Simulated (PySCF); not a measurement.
dichlorodifluoromethane (CCl2F2), SMILES ClC(Cl)(F)F. Atoms are numbered in the order given.

```xyz
5

F      0.0000    -1.0844     1.1314
C      0.0000     0.0000     0.3485
F      0.0000     1.0844     1.1314
Cl    -1.4723     0.0000    -0.6605
Cl     1.4723     0.0000    -0.6605
```

Geometry optimised at PBE-D3(BJ)/def2-SVP.

All values below come from B3LYP/pcSseg-1 run with PySCF.

GIAO shieldings, no solvent; atoms alike by connectivity are averaged. δ = σ(ref) − σ: ¹⁹F against CFCl3 (σ = 161.7 ppm); ¹³C against TMS (σ = 181.3 ppm); ³⁵Cl against HCl (σ = 933.3 ppm), references at their B3LYP-D3(BJ)/def2-TZVP geometries, non-relativistic (without spin–orbit terms, shifts of atoms bonded to Cl or Br come out too high).

```tsv
atoms	nucleus	count	δ (ppm)
F1, F3	¹⁹F	2	-7.6
C2	¹³C	1	154.9
Cl4, Cl5	³⁵Cl	2	…
```

Complete the blanks. (Estimate from the structure and the level; the computed values follow.)


- Cl4, Cl5, δ (ppm): 509.9
